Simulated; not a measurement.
Bond stretch in GeH, doublet.

Levels of theory: CASSCF(5,5)/cc-pVTZ.

The active space was taken from AVAS on the full valence shells. The lowest solution found at each distance is kept, so the active orbitals can change their character along the curve. Natural occupation numbers of the active orbitals:

```
R / Å               occupations
-----  ------------------------
1.20   1.99 1.94 1.00 0.06 0.01
1.28   1.99 1.94 1.00 0.06 0.02
1.37   1.99 1.94 1.00 0.06 0.02
1.43   1.98 1.94 1.00 0.06 0.02
1.51   1.98 1.94 1.00 0.06 0.03
1.56   1.98 1.94 1.00 0.05 0.03
1.60   1.98 1.94 1.00 0.05 0.03
1.64   1.98 1.94 1.00 0.05 0.03
1.68   1.97 1.94 1.00 0.05 0.04
1.77   1.97 1.94 1.00 0.05 0.04
1.88   1.97 1.93 1.00 0.06 0.05
2.00   1.96 1.92 1.00 0.07 0.05
2.16   1.96 1.89 1.00 0.10 0.04
2.39   1.96 1.84 1.00 0.16 0.04
2.63   1.96 1.76 1.00 0.24 0.04
2.86   1.96 1.65 1.00 0.35 0.04
3.23   1.96 1.45 1.00 0.55 0.04
3.58   1.97 1.29 1.00 0.71 0.04
3.87   1.97 1.20 1.00 0.80 0.04
4.31   1.97 1.11 1.00 0.89 0.04
4.76   1.97 1.06 1.00 0.94 0.04
```
